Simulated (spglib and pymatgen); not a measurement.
Space group I4/mmm (No. 139); a = b = 3.633 Å, c = 7.358 Å, α = β = γ = 90.00°

```
atom  site  symmetry       x       y       z
----  ----  --------  ------  ------  ------
Ga      2a     4/mmm  0.0000  0.0000  0.0000
Cu      4d      -4m2  0.0000  0.5000  0.2500
Cu      2b     4/mmm  0.0000  0.0000  0.5000
```

Question: Generate every atomic position in the conventional cell.

Answer: 8 atoms, in fractional coordinates:

| atom | x | y | z |
|---|---|---|---|
| Ga | 0.0000 | 0.0000 | 0.0000 |
| Ga | 0.5000 | 0.5000 | 0.5000 |
| Cu | 0.0000 | 0.5000 | 0.2500 |
| Cu | 0.0000 | 0.5000 | 0.7500 |
| Cu | 0.5000 | 0.0000 | 0.2500 |
| Cu | 0.5000 | 0.0000 | 0.7500 |
| Cu | 0.0000 | 0.0000 | 0.5000 |
| Cu | 0.5000 | 0.5000 | 0.0000 |

The structure is the DFT-relaxed one (GGA, GGA+U or r2SCAN) of Materials Project entry mp-1184001. (spglib and pymatgen; tolerance 0.01 Å.)
